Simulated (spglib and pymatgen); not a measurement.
```yaml
crystal:
  lattice:
    - [2.31488, -8.67724, 0.00000]
    - [2.31488, 8.67724, 0.00000]
    - [0.00000, 0.00000, 12.13927]
  atoms:
    - { symbol: Cs, position: [0.25256, 0.74744, 0.25000] }
    - { symbol: Cs, position: [0.74744, 0.25256, 0.75000] }
    - { symbol: Nd, position: [0.00000, 0.00000, 0.50000] }
    - { symbol: Nd, position: [0.00000, 0.00000, 0.00000] }
    - { symbol: Cd, position: [0.53861, 0.46139, 0.25000] }
    - { symbol: Cd, position: [0.46139, 0.53861, 0.75000] }
    - { symbol: Te, position: [0.62311, 0.37689, 0.44852] }
    - { symbol: Te, position: [0.37689, 0.62311, 0.55148] }
    - { symbol: Te, position: [0.37689, 0.62311, 0.94852] }
    - { symbol: Te, position: [0.62311, 0.37689, 0.05148] }
    - { symbol: Te, position: [0.93566, 0.06434, 0.25000] }
    - { symbol: Te, position: [0.06434, 0.93566, 0.75000] }
```

**Question.** Give it as an XYZ file.

**Answer.** 
```xyz
12
Lattice="2.3149 -8.6772 0.0000 2.3149 8.6772 0.0000 0.0000 0.0000 12.1393" Properties=species:S:1:pos:R:3 pbc="T T T"
Cs     2.3149     4.2942     3.0348
Cs     2.3149    -4.2942     9.1045
Nd     0.0000     0.0000     6.0696
Nd     0.0000     0.0000     0.0000
Cd     2.3149    -0.6701     3.0348
Cd     2.3149     0.6701     9.1045
Te     2.3149    -2.1365     5.4447
Te     2.3149     2.1365     6.6946
Te     2.3149     2.1365    11.5143
Te     2.3149    -2.1365     0.6249
Te     2.3149    -7.5607     3.0348
Te     2.3149     7.5607     9.1045
```

The structure is the DFT-relaxed one (GGA, GGA+U or r2SCAN) of Materials Project entry mp-1103178. Worked out with spglib and pymatgen to 0.01 Å.
